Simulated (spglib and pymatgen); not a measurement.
**EuAlSi in P-6m2**

Space group P-6m2 (No. 187); a = 4.215 Å, b = 4.215 Å, c = 4.487 Å, α = 90.00°, β = 90.00°, γ = 120.00°

```json
[
 {"atom": "Eu", "site": "1a", "symmetry": "-6m2", "x": "0.0000", "y": "0.0000", "z": "0.0000"},
 {"atom": "Al", "site": "1f", "symmetry": "-6m2", "x": "0.6667", "y": "0.3333", "z": "0.5000"},
 {"atom": "Si", "site": "1d", "symmetry": "-6m2", "x": "0.3333", "y": "0.6667", "z": "0.5000"}
]
```

Problem. Decompose the zone-centre vibrations into irreducible representations and say which are IR or Raman active.

Solution. Point group -6m2, 3 atoms in the primitive cell, 9 modes. Γ = 3E' + 3A2''. Acoustic: E' + A2''. IR active: 2E' + 2A2''. Raman active: 2E'. Silent: none. (Labels as in phonopy's character tables, standard setting.)

Coordinates from mp-1225173 of the Materials Project (computed, not measured). (spglib and pymatgen; tolerance 0.01 Å.)
